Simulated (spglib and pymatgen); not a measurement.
Ba2InOsO6 in Fm-3m

Space group Fm-3m (No. 225); a = 8.3402 Å, b = 8.3402 Å, c = 8.3402 Å, α = 90.00°, β = 90.00°, γ = 90.00°

```json
[
 {"atom": "Ba", "site": "8c", "symmetry": "-43m", "x": "0.2500", "y": "0.2500", "z": "0.2500"},
 {"atom": "In", "site": "4b", "symmetry": "m-3m", "x": "0.5000", "y": "0.5000", "z": "0.5000"},
 {"atom": "Os", "site": "4a", "symmetry": "m-3m", "x": "0.0000", "y": "0.0000", "z": "0.0000"},
 {"atom": "O", "site": "24e", "symmetry": "4m.m", "x": "0.0000", "y": "0.0000", "z": "0.2392"}
]
```

**Question.** Generate every atomic position in the conventional cell.

**Answer.** 40 atoms, in fractional coordinates:

```
atom       x       y       z
----  ------  ------  ------
Ba    0.2500  0.2500  0.2500
Ba    0.2500  0.2500  0.7500
Ba    0.2500  0.7500  0.2500
Ba    0.2500  0.7500  0.7500
Ba    0.7500  0.2500  0.2500
Ba    0.7500  0.2500  0.7500
Ba    0.7500  0.7500  0.2500
Ba    0.7500  0.7500  0.7500
In    0.0000  0.0000  0.5000
In    0.0000  0.5000  0.0000
In    0.5000  0.0000  0.0000
In    0.5000  0.5000  0.5000
Os    0.0000  0.0000  0.0000
Os    0.0000  0.5000  0.5000
Os    0.5000  0.0000  0.5000
Os    0.5000  0.5000  0.0000
O     0.0000  0.0000  0.2392
O     0.0000  0.0000  0.7608
O     0.0000  0.2392  0.0000
O     0.0000  0.2608  0.5000
O     0.0000  0.5000  0.2608
O     0.0000  0.5000  0.7392
O     0.0000  0.7392  0.5000
O     0.0000  0.7608  0.0000
O     0.2392  0.0000  0.0000
O     0.2392  0.5000  0.5000
O     0.2608  0.0000  0.5000
O     0.2608  0.5000  0.0000
O     0.5000  0.0000  0.2608
O     0.5000  0.0000  0.7392
O     0.5000  0.2392  0.5000
O     0.5000  0.2608  0.0000
O     0.5000  0.5000  0.2392
O     0.5000  0.5000  0.7608
O     0.5000  0.7392  0.0000
O     0.5000  0.7608  0.5000
O     0.7392  0.0000  0.5000
O     0.7392  0.5000  0.0000
O     0.7608  0.0000  0.0000
O     0.7608  0.5000  0.5000
```

Structure: Materials Project mp-1207040, relaxed with DFT. Analysis: spglib and pymatgen, 0.01 Å.
